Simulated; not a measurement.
## Na2LiInF6: complex band structure

Wanted: the complex bands of Na2LiInF6 across its gap.

Program: an electronic-structure code. Level of theory: PBE DFT, plane waves, PAW files, in the first sound run; inputs show where later runs differ. Results are calculated unless marked as measured.

This is a report of a sequence of runs, with most program output left out.

### 1. The structure

Symmetry: Fm-3m, No. 225, cubic system. Conventional cell: a = 8.182 Å, b = 8.182 Å, c = 8.182 Å, α = 90.00°, β = 90.00°, γ = 90.00°. Nearest to Na lie 12 F at 2.89 Å. Li has 6 F at 2.01 Å nearest. Nearest to In lie 6 F at 2.08 Å. F has 1 Li at 2.01 Å and 1 In at 2.08 Å and 4 Na at 2.89 Å nearest. Farther neighbours and most contacts between anions are not listed.

### 2. Band edges

The energy window and the wavevectors of the next steps follow from the band edges, so these are searched first, off the mesh as well.

Contents of input.yaml:

```yaml
crystal:
  lattice:
    - [0.0, 4.0909, 4.0909]
    - [4.0909, 0.0, 4.0909]
    - [4.0909, 4.0909, 0.0]
  atoms:
    - { symbol: Na, position: [0.25, 0.25, 0.25] }
    - { symbol: Na, position: [0.75, 0.75, 0.75] }
    - { symbol: Li, position: [0.5, 0.5, 0.5] }
    - { symbol: In, position: [0.0, 0.0, 0.0] }
    - { symbol: F, position: [0.25468, 0.25468, 0.74532] }
    - { symbol: F, position: [0.25468, 0.74532, 0.74532] }
    - { symbol: F, position: [0.74532, 0.74532, 0.25468] }
    - { symbol: F, position: [0.25468, 0.74532, 0.25468] }
    - { symbol: F, position: [0.74532, 0.25468, 0.74532] }
    - { symbol: F, position: [0.74532, 0.25468, 0.25468] }
kpoints:
  mp_grid: { grid: [5, 5, 5] }
  band_path: { path: [VBM, CBM], npoints: 30 }
scf:
  occupations: { method: fixed }
hamiltonian:
  xc: pbe
output:
  eigenvalues: true
```

Launch:

```
> dft run input.yaml --threads 2 --pin off --max-ram 4096MiB --backend cpu --events-out ev --progress --plain --runs-dir out
```

Wall time 28 s (2 threads of Arm Neoverse N1, shared host); peak memory 0.41 GiB.

Numbers from this step:

```yaml
free_energy: -13635.2069 eV
fermi_energy: 0.9918 eV
gap_on_the_k_mesh: 4.876 eV
gap_on_path: 4.876 eV, by band count; negative where bands overlap
direct_gap_on_path: 4.876 eV
edge_places_on_path: 0, 0 1/A along the path
```

Levels at VBM (eV): -4.26, -2.57, -2.57, -2.57, -1.62, -1.62, -1.62, -0.55, -0.55, -0.55, -0.45, -0.45, -0.45, -0.13, -0.13, 0.00, 0.00, 0.00, 4.88.

The searched edges give 4.88 eV, as on the mesh.

### 3. Decaying states in the gap, plane (111), k-mesh 5×5×5

This step: PBE DFT, plane waves, PAW files; complex bands by layer matching along the plane's normal.

The same crystal is laid in a cell whose first two vectors span the (111) plane (indices of the standard conventional cell, whose axes can be ordered otherwise than in the bulk input). At fixed energy and wavevector in the plane the solver finds all kz, real and complex. A few wavevectors are listed, (0, 0) and (0.5, 0) in units of the plane's reciprocal vectors; the slowest state needn't be among them.

Contents of input.yaml:

```yaml
crystal:
  lattice:
    - [5.7854062623, 0.0, 0.0]
    - [2.8927031312, 5.0103087944, 0.0]
    - [2.8927031312, 1.6701029315, 4.7237644325]
  atoms:
    - { symbol: Na, position: [0.75, 0.75, 0.75] }
    - { symbol: Na, position: [0.25, 0.25, 0.25] }
    - { symbol: Li, position: [0.5, 0.5, 0.5] }
    - { symbol: In, position: [0.0, 0.0, 0.0] }
    - { symbol: F, position: [0.74532, 0.25468, 0.25468] }
    - { symbol: F, position: [0.25468, 0.25468, 0.74532] }
    - { symbol: F, position: [0.25468, 0.74532, 0.74532] }
    - { symbol: F, position: [0.25468, 0.74532, 0.25468] }
    - { symbol: F, position: [0.74532, 0.25468, 0.74532] }
    - { symbol: F, position: [0.74532, 0.74532, 0.25468] }
kpoints:
  mp_grid: { grid: [5, 5, 5] }
scf:
  occupations: { method: fixed }
hamiltonian:
  xc: pbe
output:
  eigenvalues: true
  transmission:
    leads: [[0, 0]]
    kpoints: [[0.0, 0.0], [0.5, 0.0]]
    e_range: [-1.0, 5.88]
    de: 0.17
```

Run time: 2.7 min. Hardware: 2 threads; peak memory 0.79 GiB.

This step gave:

```
level to which the leads are filled                       : 2.438 eV from the Fermi level
decay constant at the filling level, zone centre          : 0.4752 Å⁻¹
decay constant at the filling level, slowest listed point : 0.4752 Å⁻¹
```

K parallel (0, 0); values up to 1.5 1/Å, a degenerate pair printed once or twice; energies at which all values exceed this have no row. Im kz of the slowest decaying states against energy, zero at the highest filled level on the SCF mesh:

| energy (eV) | decay 1 (Å⁻¹) | decay 2 (Å⁻¹) | decay 3 (Å⁻¹) | decay 4 (Å⁻¹) |
| --- | --- | --- | --- | --- |
| -1.00 | 0.217 | 0.715 | 0.804 | 0.881 |
| -0.66 | 0.379 | 0.677 | 0.880 | 0.896 |
| -0.49 | 0.264 | 0.905 | - | - |
| -0.15 | 0.210 | 0.256 | 0.425 | 0.931 |
| 0.02 | 0.108 | 0.159 | 0.308 | 0.483 |
| 0.36 | 0.339 | 0.378 | 0.604 | 0.688 |
| 0.70 | 0.423 | 0.435 | 0.749 | 0.784 |
| 0.87 | 0.439 | 0.471 | 0.780 | 0.847 |
| 1.21 | 0.462 | 0.529 | 0.835 | 0.945 |
| 1.38 | 0.470 | 0.553 | 0.858 | 0.985 |
| 1.72 | 0.479 | 0.594 | 0.900 | 0.989 |
| 2.06 | 0.481 | 0.627 | 0.936 | 0.991 |
| 2.23 | 0.479 | 0.641 | 0.952 | 0.991 |
| 2.57 | 0.470 | 0.665 | 0.982 | 0.991 |
| 2.74 | 0.463 | 0.676 | 0.990 | 0.995 |
| 3.08 | 0.443 | 0.694 | 0.971 | 1.00 |
| 3.42 | 0.415 | 0.708 | 0.956 | 1.01 |
| 3.59 | 0.398 | 0.715 | 0.949 | 1.01 |
| 3.93 | 0.354 | 0.725 | 0.935 | 1.02 |
| 4.10 | 0.326 | 0.729 | 0.927 | 1.02 |
| 4.44 | 0.253 | 0.735 | 0.912 | 1.02 |
| 4.78 | 0.123 | 0.739 | 0.895 | 1.02 |
| 4.95 | 0.740 | 0.886 | 1.03 | 1.13 |
| 5.29 | 0.741 | 0.868 | 1.03 | 1.14 |
| 5.46 | 0.740 | 0.858 | 1.03 | 1.15 |
| 5.80 | 0.738 | 0.838 | 1.04 | 1.16 |

K parallel (0.5, 0); values up to 1.5 1/Å, a degenerate pair printed once or twice; energies at which all values exceed this have no row. The Im kz of the slowest decaying states by energy, zero at the highest filled level on the SCF mesh:

| energy (eV) | decay 1 (Å⁻¹) | decay 2 (Å⁻¹) | decay 3 (Å⁻¹) | decay 4 (Å⁻¹) |
| --- | --- | --- | --- | --- |
| -1.00 | 0.0983 | 0.158 | 0.164 | 0.242 |
| -0.66 | 0.0632 | 0.135 | 0.536 | 0.616 |
| -0.32 | 0.0926 | 0.115 | 0.228 | 0.366 |
| 0.02 | 0.152 | 0.212 | 0.379 | 0.399 |
| 0.36 | 0.372 | 0.418 | 0.500 | 0.566 |
| 0.70 | 0.467 | 0.527 | 0.559 | 0.678 |
| 1.04 | 0.539 | 0.595 | 0.602 | 0.759 |
| 1.38 | 0.607 | 0.660 | 0.822 | 0.855 |
| 1.72 | 0.637 | 0.706 | 0.874 | 0.896 |
| 2.06 | 0.659 | 0.743 | 0.918 | 0.933 |
| 2.40 | 0.675 | 0.775 | 0.956 | 0.967 |
| 2.74 | 0.685 | 0.800 | 0.990 | 0.999 |
| 3.08 | 0.690 | 0.822 | 1.02 | 1.03 |
| 3.42 | 0.690 | 0.839 | 1.05 | 1.07 |
| 3.76 | 0.684 | 0.853 | 1.07 | 1.10 |
| 4.10 | 0.671 | 0.863 | 1.10 | 1.15 |
| 4.44 | 0.651 | 0.870 | 1.13 | 1.19 |
| 4.78 | 0.623 | 0.873 | 1.16 | 1.19 |
| 5.12 | 0.585 | 0.873 | 1.17 | 1.19 |
| 5.46 | 0.535 | 0.869 | 1.15 | 1.19 |
| 5.80 | 0.466 | 0.862 | 1.12 | 1.19 |

At the listed wavevectors the last open channel is at -0.15 eV and the next at +4.95 eV on the grid. At +2.40 eV, the grid energy nearest the filling level (the middle of the gap on the SCF mesh), the slowest state at the listed wavevectors decays with κ = 0.475 Å⁻¹, its amplitude falling by e over 2.1 Å. Through 1 nm of this crystal that state's transmission falls by exp(−2 × 0.475 Å⁻¹ × 10 Å) = 7.5e-5.

### 4. Decay over the two-dimensional zone

The listed points could miss the slowest state, so one energy near mid-gap is solved on a mesh of 8×8.

Edit input.yaml of step 3 so:

```diff
@@ -24,6 +24,2 @@
   eigenvalues: true
-  transmission:
-    leads: [[0, 0]]
-    kpoints: [[0.0, 0.0], [0.5, 0.0]]
-    e_range: [-1.0, 5.88]
-    de: 0.17
+  transmission: { leads: [[0, 0]], kmesh: [8, 8], e_range: [2.44, 2.45], de: 0.05 }
```

Run time: 63 s. Hardware: 2 threads; peak memory 0.82 GiB; 78 s of CPU time.

Numbers from this step:

| Item | Value |
| --- | --- |
| least decay constant on the mesh | 0.4741 Å⁻¹ |

Slowest decay constant (1/Å; 0 where a channel is open) over k1 and k2. At 2.4400 eV from the Fermi level.

Ten even steps from '0' (0.474) to '9' (0.751):
```
79976556
89853235
77520025
76300036
75200257
85323589
76556799
77877787
```
Columns: k1 (b1) from -0.5 to 0.375; rows upwards: k2 (b2) from -0.5 to 0.375.

The least value on the mesh is 0.474 Å⁻¹ at +2.44 eV. At that energy the listed points give about 0.474 Å⁻¹ by interpolation, so the mesh holds no clearly slower state.

### 5. Complex bands, plane (001), k-mesh 6×6×6

The same for the (001) plane, at (0, 0) and (0.5, 0), to see how the decay depends on direction.

Contents of input.yaml:

```yaml
crystal:
  lattice:
    - [5.7854062623, 0.0, 0.0]
    - [0.0, 5.7854062623, 0.0]
    - [2.8927031312, 2.8927031312, 4.0909]
  atoms:
    - { symbol: Na, position: [0.25, 0.75, 0.5] }
    - { symbol: Na, position: [0.75, 0.25, 0.5] }
    - { symbol: Li, position: [0.5, 0.5, 0.0] }
    - { symbol: In, position: [0.0, 0.0, 0.0] }
    - { symbol: F, position: [0.74532, 0.74532, 0.50936] }
    - { symbol: F, position: [0.74532, 0.25468, 0.0] }
    - { symbol: F, position: [0.25468, 0.25468, 0.49064] }
    - { symbol: F, position: [0.25468, 0.25468, 0.0] }
    - { symbol: F, position: [0.74532, 0.74532, 0.0] }
    - { symbol: F, position: [0.25468, 0.74532, 0.0] }
kpoints:
  mp_grid: { grid: [6, 6, 6] }
scf:
  occupations: { method: fixed }
hamiltonian:
  xc: pbe
output:
  eigenvalues: true
  transmission:
    leads: [[0, 0]]
    kpoints: [[0.0, 0.0], [0.5, 0.0]]
    e_range: [-1.0, 5.88]
    de: 0.14
```

Wall time 2.3 min (2 threads); peak memory 1 GiB.

Numbers from this step:

```yaml
decay_constant_at_the_filling_level_zone_centre: 0.4919 Å⁻¹
decay_constant_at_the_filling_level_slowest_listed_point: 0.4919 Å⁻¹
```

K parallel (0, 0); values up to 1.5 1/Å, a degenerate pair printed once or twice; energies at which all values exceed this have no row. Table of Im kz of the slowest decaying states by energy, zero at the highest filled level on the SCF mesh:

| energy (eV) | decay 1 (Å⁻¹) | decay 2 (Å⁻¹) | decay 3 (Å⁻¹) | decay 4 (Å⁻¹) |
| --- | --- | --- | --- | --- |
| -1.00 | 0.0615 | 0.446 | 0.564 | 0.765 |
| -0.72 | 0.147 | 0.215 | 0.836 | 0.919 |
| -0.30 | 0.176 | 0.464 | 0.505 | 0.904 |
| -0.02 | 0.178 | 0.282 | 0.485 | 0.646 |
| 0.40 | 0.368 | 0.427 | 0.757 | 0.836 |
| 0.68 | 0.421 | 0.538 | 0.803 | 0.907 |
| 1.10 | 0.475 | 0.656 | 0.852 | 0.985 |
| 1.38 | 0.501 | 0.716 | 0.876 | 1.01 |
| 1.80 | 0.512 | 0.545 | 0.789 | 0.902 |
| 2.08 | 0.505 | 0.577 | 0.829 | 0.916 |
| 2.36 | 0.497 | 0.602 | 0.864 | 0.926 |
| 2.78 | 0.478 | 0.634 | 0.909 | 0.937 |
| 3.06 | 0.458 | 0.654 | 0.934 | 0.941 |
| 3.48 | 0.419 | 0.682 | 0.946 | 0.966 |
| 3.76 | 0.385 | 0.701 | 0.947 | 0.984 |
| 4.18 | 0.316 | 0.734 | 0.945 | 0.981 |
| 4.46 | 0.250 | 0.765 | 0.943 | 0.968 |
| 4.88 | 0.834 | 0.938 | 0.956 | 1.03 |
| 5.16 | 0.813 | 0.933 | 0.944 | 1.03 |
| 5.58 | 0.782 | 0.924 | 0.924 | 1.01 |
| 5.86 | 0.761 | 0.909 | 0.917 | 0.995 |

K parallel (0.5, 0); values up to 1.5 1/Å, a degenerate pair printed once or twice; energies at which all values exceed this have no row. Table of Im kz of the slowest decaying states by energy, zero at the highest filled level on the SCF mesh:

| energy (eV) | decay 1 (Å⁻¹) | decay 2 (Å⁻¹) | decay 3 (Å⁻¹) | decay 4 (Å⁻¹) |
| --- | --- | --- | --- | --- |
| -1.00 | 0.260 | 0.278 | 0.615 | 0.705 |
| -0.72 | 0.0892 | 0.789 | 0.889 | 1.40 |
| -0.30 | 0.154 | 0.770 | 1.02 | 1.09 |
| -0.02 | 0.238 | 0.377 | 0.541 | 0.891 |
| 0.40 | 0.522 | 0.728 | 0.907 | 1.13 |
| 0.68 | 0.610 | 0.794 | 0.934 | 1.15 |
| 1.10 | 0.708 | 0.871 | 0.964 | 1.08 |
| 1.38 | 0.758 | 0.911 | 0.978 | 1.03 |
| 1.80 | 0.813 | 0.962 | 0.969 | 0.995 |
| 2.08 | 0.840 | 0.940 | 0.990 | 1.00 |
| 2.36 | 0.860 | 0.916 | 1.01 | 1.01 |
| 2.78 | 0.882 | 0.884 | 1.01 | 1.05 |
| 3.06 | 0.862 | 0.894 | 1.02 | 1.07 |
| 3.48 | 0.827 | 0.908 | 1.01 | 1.09 |
| 3.76 | 0.799 | 0.916 | 1.01 | 1.11 |
| 4.18 | 0.751 | 0.912 | 0.940 | 1.01 |
| 4.46 | 0.713 | 0.873 | 0.991 | 1.00 |
| 4.88 | 0.645 | 0.847 | 0.992 | 1.03 |
| 5.16 | 0.59 | 0.834 | 0.984 | 1.06 |
| 5.58 | 0.484 | 0.818 | 0.969 | 1.09 |
| 5.86 | 0.384 | 0.807 | 0.958 | 1.11 |

At the listed wavevectors the last open channel is at -0.02 eV and the next at +4.88 eV on the grid. At +2.50 eV, the grid energy nearest the filling level (the middle of the gap on the SCF mesh), the slowest state at the listed wavevectors decays with κ = 0.492 Å⁻¹, its amplitude falling by e over 2.0 Å; the first such run, plane (111), gave 0.475 Å⁻¹.

### 6. A check of the settings

This step: PBE DFT, plane waves, PAW files; complex bands by layer matching along the plane's normal; changed: scf.mixing.algorithm = "msr1", scf.mixing.beta = 0.5, scf.occupations.method = "cold", scf.occupations.width = 0.15.

This run repeats an earlier one, its twin (the complex run, plane (111)), with four settings changed (scf.occupations.method, scf.occupations.width, scf.mixing.algorithm, scf.mixing.beta; files written aside). It is meant to test how the run responds to these settings. Where the input is shown as a difference, that is against the step before, not the twin.

Contents of input.yaml:

```yaml
crystal:
  lattice:
    - [5.7854062623, 0.0, 0.0]
    - [2.8927031312, 5.0103087944, 0.0]
    - [2.8927031312, 1.6701029315, 4.7237644325]
  atoms:
    - { symbol: Na, position: [0.75, 0.75, 0.75] }
    - { symbol: Na, position: [0.25, 0.25, 0.25] }
    - { symbol: Li, position: [0.5, 0.5, 0.5] }
    - { symbol: In, position: [0.0, 0.0, 0.0] }
    - { symbol: F, position: [0.74532, 0.25468, 0.25468] }
    - { symbol: F, position: [0.25468, 0.25468, 0.74532] }
    - { symbol: F, position: [0.25468, 0.74532, 0.74532] }
    - { symbol: F, position: [0.25468, 0.74532, 0.25468] }
    - { symbol: F, position: [0.74532, 0.25468, 0.74532] }
    - { symbol: F, position: [0.74532, 0.74532, 0.25468] }
kpoints:
  mp_grid: { grid: [5, 5, 5] }
scf:
  occupations: { method: cold, width: 0.15 }
  mixing: { algorithm: msr1, beta: 0.5 }
hamiltonian:
  xc: pbe
output:
  eigenvalues: true
  transmission:
    leads: [[0, 0]]
    kpoints: [[0.0, 0.0], [0.5, 0.0]]
    e_range: [-1.0, 5.88]
    de: 0.17
```

Elapsed: 2.8 min, on 2 threads; peak memory 0.8 GiB.

Numbers from this step:

```yaml
fermi_energy: 3.540 eV
level_to_which_the_leads_are_filled: 0 eV from the Fermi level
decay_constant_at_the_filling_level_zone_centre: 0.4699 Å⁻¹
decay_constant_at_the_filling_level_slowest_listed_point: 0.4699 Å⁻¹
```

K parallel (0, 0); values up to 1.5 1/Å, a degenerate pair printed once or twice; energies at which all values exceed this have no row. Im kz of the slowest decaying states against energy, zero at the Fermi level:

| energy (eV) | decay 1 (Å⁻¹) | decay 2 (Å⁻¹) | decay 3 (Å⁻¹) | decay 4 (Å⁻¹) |
| --- | --- | --- | --- | --- |
| -1.00 | 0.476 | 0.574 | 0.880 | 0.987 |
| -0.49 | 0.481 | 0.627 | 0.936 | 0.991 |
| 0.02 | 0.470 | 0.665 | 0.981 | 0.991 |
| 0.53 | 0.443 | 0.694 | 0.971 | 1.00 |
| 0.87 | 0.415 | 0.708 | 0.956 | 1.01 |
| 1.38 | 0.354 | 0.725 | 0.935 | 1.02 |
| 1.89 | 0.254 | 0.735 | 0.912 | 1.02 |
| 2.40 | 0.740 | 0.886 | 1.03 | 1.13 |
| 2.91 | 0.740 | 0.858 | 1.03 | 1.15 |
| 3.42 | 0.736 | 0.827 | 1.04 | 1.14 |
| 3.93 | 0.0996 | 0.728 | 0.794 | 1.06 |
| 4.27 | 0.152 | 0.720 | 0.770 | 1.04 |
| 4.78 | 0.152 | 0.704 | 0.734 | 1.01 |
| 5.29 | 0.684 | 0.705 | 0.964 | 1.31 |
| 5.80 | 0.658 | 0.733 | 1.02 | 1.30 |

K parallel (0.5, 0); values up to 1.5 1/Å, a degenerate pair printed once or twice; energies at which all values exceed this have no row. The Im kz of the slowest decaying states by energy, zero at the Fermi level:

| energy (eV) | decay 1 (Å⁻¹) | decay 2 (Å⁻¹) | decay 3 (Å⁻¹) | decay 4 (Å⁻¹) |
| --- | --- | --- | --- | --- |
| -1.00 | 0.622 | 0.684 | 0.849 | 0.876 |
| -0.66 | 0.648 | 0.725 | 0.897 | 0.915 |
| -0.49 | 0.659 | 0.743 | 0.918 | 0.932 |
| -0.15 | 0.675 | 0.774 | 0.956 | 0.966 |
| 0.02 | 0.681 | 0.788 | 0.973 | 0.983 |
| 0.36 | 0.688 | 0.812 | 1.00 | 1.02 |
| 0.70 | 0.691 | 0.831 | 1.03 | 1.05 |
| 0.87 | 0.690 | 0.839 | 1.05 | 1.07 |
| 1.21 | 0.684 | 0.853 | 1.07 | 1.10 |
| 1.38 | 0.678 | 0.858 | 1.09 | 1.12 |
| 1.72 | 0.662 | 0.867 | 1.11 | 1.17 |
| 2.06 | 0.639 | 0.872 | 1.14 | 1.19 |
| 2.23 | 0.623 | 0.873 | 1.16 | 1.19 |
| 2.57 | 0.585 | 0.873 | 1.17 | 1.19 |
| 2.74 | 0.562 | 0.872 | 1.16 | 1.19 |
| 3.08 | 0.504 | 0.866 | 1.14 | 1.19 |
| 3.42 | 0.422 | 0.857 | 1.10 | 1.20 |
| 3.59 | 0.362 | 0.850 | 1.08 | 1.20 |
| 3.93 | 0.402 | 0.834 | 1.05 | 1.21 |
| 4.10 | 0.390 | 0.824 | 1.03 | 1.21 |
| 4.44 | 0.159 | 0.347 | 0.800 | 0.994 |
| 4.78 | 0.226 | 0.278 | 0.769 | 0.960 |
| 4.95 | 0.229 | 0.230 | 0.752 | 0.942 |
| 5.29 | 0.195 | 0.712 | 0.907 | 1.21 |
| 5.46 | 0.146 | 0.689 | 0.889 | 1.21 |
| 5.80 | 0.0561 | 0.636 | 0.852 | 1.20 |

The filling level or the zero moved, so the decay constant is read at +0.02 eV here and at +2.40 eV in the twin, and the two can't be compared directly.

### 7. What came out

```yaml
band_gap: 4.88 eV
least_decay_constant_at_mid_gap_normal_to_111: 0.475 Å⁻¹
least_decay_constant_at_mid_gap_normal_to_001: 0.492 Å⁻¹
least_decay_constant_on_a_mesh_normal_to_111: 0.474 Å⁻¹
```

**Reading.** With PBE, the slowest decay at the wavevectors tried is κ = 0.475 Å⁻¹, normal to (111). Through such a film the transmission near mid-gap falls as exp(−2κd), a factor of ten every 2.4 Å. The directions tried decay at nearly the same rate. A free electron under a barrier of half the gap would need a mass of 0.35 mₑ to decay at this rate. A semilocal functional narrows gaps, so real decay constants are likely larger.

[Logs are printed without paths, hosts, clocks, repeated set-up lines and the standing remarks that a program may print on its own settings, such as how far it seeks lower states.]

[Hosts, paths, dates, database ids (printed as entryN), source tags and the programs' standing remarks are cut or masked in the printed files.]
